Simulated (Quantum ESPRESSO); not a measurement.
# Input and output of a self-consistent single point for ZrO2 (Fm-3m, 3 atoms in the cell) (Quantum ESPRESSO)

Computed with PBE, PSlibrary PAW (PBE) pseudopotentials (plane waves; Quantum ESPRESSO).

Input as run:

```fortran
&CONTROL
  calculation = 'scf'
  outdir = './out'
  pseudo_dir = './'
  verbosity = 'high'
  tprnfor = .true.
  tstress = .true.
/
&SYSTEM
  ibrav = 0
  nat = 3
  ntyp = 2
  ecutwfc = 55
  ecutrho = 330
  occupations = 'smearing'
  smearing = 'fd'
  degauss = 0.000734986
/
&ELECTRONS
  conv_thr = 1e-10
  mixing_beta = 0.7
/
ATOMIC_SPECIES
Zr    91.2240  Zr.pbe-spn-kjpaw_psl.1.0.0.UPF
O     15.9990  O.pbe-n-kjpaw_psl.0.1.UPF
CELL_PARAMETERS {angstrom}
   0.00000000     2.55772500     2.55772500
   2.55772500     0.00000000     2.55772500
   2.55772500     2.55772500     0.00000000
ATOMIC_POSITIONS {angstrom}
Zr    0.00000000    0.00000000    0.00000000
O     1.27886250    1.27886250    1.27886250
O     3.83658750    3.83658750    3.83658750
K_POINTS {automatic}
8 8 8  0 0 0
```

The program printed (abridged):

```
     file Zr.pbe-spn-kjpaw_psl.1.0.0.UPF: wavefunction(s)  4S 4P renormalized
     file O.pbe-n-kjpaw_psl.0.1.UPF: wavefunction(s)  2P renormalized
     Message from routine setup:
     using ibrav=0 with symmetry is DISCOURAGED, use correct ibrav instead
     G-vector sticks info
     --------------------
     sticks:   dense  smooth     PW     G-vecs:    dense   smooth      PW
     Sum        1069     703    211                22995    12387    2109

     bravais-lattice index     =            0
     lattice parameter (alat)  =       6.8355  a.u.
     unit-cell volume          =     225.8334 (a.u.)^3
     number of atoms/cell      =            3
     number of atomic types    =            2
     number of electrons       =        24.00
     number of Kohn-Sham states=           16
     kinetic-energy cutoff     =      55.0000  Ry
     charge density cutoff     =     330.0000  Ry
     scf convergence threshold =      1.0E-10
     mixing beta               =       0.7000
     number of iterations used =            8  plain     mixing
     Exchange-correlation= SLA  PW   PBX  PBC
                           (   1   4   3   4   0   0   0)

     crystal axes: (cart. coord. in units of alat)
               a(1) = (   0.000000   0.707107   0.707107 )
               a(2) = (   0.707107   0.000000   0.707107 )
               a(3) = (   0.707107   0.707107   0.000000 )

     reciprocal axes: (cart. coord. in units 2 pi/alat)
               b(1) = ( -0.707107  0.707107  0.707107 )
               b(2) = (  0.707107 -0.707107  0.707107 )
               b(3) = (  0.707107  0.707107 -0.707107 )

     ./Zr.pbe-spn-kjpaw_psl.1.0.0.UPF
     Pseudo is Projector augmented-wave + core cor, Zval = 12.0
     Shape of augmentation charge: PSQ
     Using radial grid of 1225 points,  6 beta functions with:
     Q(r) pseudized with 0 coefficients

     ./O.pbe-n-kjpaw_psl.0.1.UPF
     Pseudo is Projector augmented-wave + core cor, Zval =  6.0
     Shape of augmentation charge: BESSEL
     Using radial grid of 1095 points,  4 beta functions with:
     Q(r) pseudized with 0 coefficients

     atomic species   valence    mass     pseudopotential
     Zr               12.00    91.22400     Zr( 1.00)
     O                 6.00    15.99900     O ( 1.00)

     48 Sym. Ops., with inversion, found

   Cartesian axes

     site n.     atom                  positions (alat units)
         1        Zr     tau(   1) = (   0.0000000   0.0000000   0.0000000  )
         2        O      tau(   2) = (   0.3535534   0.3535534   0.3535534  )
         3        O      tau(   3) = (   1.0606602   1.0606602   1.0606602  )

   Crystallographic axes

     site n.     atom                  positions (cryst. coord.)
         1        Zr     tau(   1) = (  0.0000000  0.0000000  0.0000000  )
         2        O      tau(   2) = (  0.2500000  0.2500000  0.2500000  )
         3        O      tau(   3) = (  0.7500000  0.7500000  0.7500000  )

     number of k points=    29  Fermi-Dirac smearing, width (Ry)=  0.0007
                       cart. coord. in units 2pi/alat
        k(    1) = (   0.0000000   0.0000000   0.0000000), wk =   0.0039062
        k(    2) = (   0.0883883   0.0883883  -0.0883883), wk =   0.0312500
        k(    3) = (   0.1767767   0.1767767  -0.1767767), wk =   0.0312500
   [... 26 lines left out ...]

     Dense  grid:    22995 G-vectors     FFT dimensions: (  40,  40,  40)

     Smooth grid:    12387 G-vectors     FFT dimensions: (  36,  36,  36)

     Initial potential from superposition of free atoms

     starting charge      23.9979, renormalised to      24.0000

     Self-consistent Calculation

     iteration #  1     ecut=    55.00 Ry     beta= 0.70
     Davidson diagonalization with overlap

---- Real-time Memory Report at c_bands before calling an iterative solver
           120 MiB given to the printing process from OS
            35 MiB allocation reported by mallinfo(arena+hblkhd)
------------------
     ethr =  1.00E-02,  avg # of iterations =  2.0

     total energy              =    -390.41503606 Ry
     estimated scf accuracy    <       1.12312166 Ry

     iteration #  2     ecut=    55.00 Ry     beta= 0.70
     Davidson diagonalization with overlap

---- Real-time Memory Report at c_bands before calling an iterative solver
           138 MiB given to the printing process from OS
            55 MiB allocation reported by mallinfo(arena+hblkhd)
------------------
     ethr =  4.68E-03,  avg # of iterations =  4.3

     total energy              =    -390.15605688 Ry
     estimated scf accuracy    <       3.65660406 Ry

     iteration #  3     ecut=    55.00 Ry     beta= 0.70
     Davidson diagonalization with overlap

---- Real-time Memory Report at c_bands before calling an iterative solver
           149 MiB given to the printing process from OS
            55 MiB allocation reported by mallinfo(arena+hblkhd)
------------------
     ethr =  4.68E-03,  avg # of iterations =  3.3

     total energy              =    -390.99822328 Ry
     estimated scf accuracy    <       0.04826515 Ry

   [... 8 blocks of this kind left out ...]

     iteration # 12     ecut=    55.00 Ry     beta= 0.70
     Davidson diagonalization with overlap

---- Real-time Memory Report at c_bands before calling an iterative solver
           151 MiB given to the printing process from OS
            58 MiB allocation reported by mallinfo(arena+hblkhd)
------------------
     ethr =  3.46E-12,  avg # of iterations =  1.5

     total energy              =    -390.99580223 Ry
     estimated scf accuracy    <          3.0E-10 Ry

     iteration # 13     ecut=    55.00 Ry     beta= 0.70
     Davidson diagonalization with overlap

---- Real-time Memory Report at c_bands before calling an iterative solver
           151 MiB given to the printing process from OS
            58 MiB allocation reported by mallinfo(arena+hblkhd)
------------------
     ethr =  1.23E-12,  avg # of iterations =  3.3

     End of self-consistent calculation

          k = 0.0000 0.0000 0.0000 (  1471 PWs)   bands (ev):

   -36.1755 -13.9929 -13.9929 -13.9929  -6.1314  -3.6220   6.8514   6.8514
     6.8514  11.4766  11.4766  11.4766  15.3080  15.3080  18.4608  21.1780

     occupation numbers
     1.0000   1.0000   1.0000   1.0000   1.0000   1.0000   1.0000   1.0000
     1.0000   1.0000   1.0000   1.0000   0.0000   0.0000   0.0000   0.0000

          k = 0.0884 0.0884-0.0884 (  1528 PWs)   bands (ev):

   -36.1692 -14.0963 -14.0027 -14.0027  -5.9238  -3.7730   6.9989   6.9989
     7.2593  11.1085  11.2021  11.2021  15.5851  15.5851  18.9304  20.6790

     occupation numbers
     1.0000   1.0000   1.0000   1.0000   1.0000   1.0000   1.0000   1.0000
     1.0000   1.0000   1.0000   1.0000   0.0000   0.0000   0.0000   0.0000

   [... 27 blocks of this kind left out ...]

     the Fermi energy is    14.0838 ev

!    total energy              =    -390.99580223 Ry
     estimated scf accuracy    <          4.5E-11 Ry
     smearing contrib. (-TS)   =       0.00000000 Ry
     internal energy E=F+TS    =    -390.99580223 Ry

     The total energy is F=E-TS. E is the sum of the following terms:
     one-electron contribution =     -21.75231428 Ry
     hartree contribution      =      27.27785882 Ry
     xc contribution           =     -33.03935647 Ry
     ewald contribution        =    -134.45489735 Ry
     one-center paw contrib.   =    -229.02709295 Ry
      -> PAW hartree energy AE =     103.11650660 Ry
      -> PAW hartree energy PS =    -102.51297197 Ry
      -> PAW xc energy AE      =    -259.81652963 Ry
      -> PAW xc energy PS      =      30.18590205 Ry
      -> total E_H with PAW    =      27.88139345 Ry
      -> total E_XC with PAW   =    -262.66998405 Ry

     convergence has been achieved in  13 iterations

     Forces acting on atoms (cartesian axes, Ry/au):

     atom    1 type  1   force =     0.00000000    0.00000000    0.00000000
   [... zero for the other atoms too ...]

     Total force =     0.000000     Total SCF correction =     0.000000

          total   stress  (Ry/bohr**3)                   (kbar)     P=        1.18
   0.00000805  -0.00000000  -0.00000000            1.18       -0.00       -0.00
  -0.00000000   0.00000805   0.00000000           -0.00        1.18        0.00
   0.00000000   0.00000000   0.00000805            0.00        0.00        1.18

   JOB DONE.
```

The run converged in 13 iterations.

The starting cell has typed, rounded lattice constants, without a prior relaxation at this level. Its lattice was rescaled by up to half a per cent.
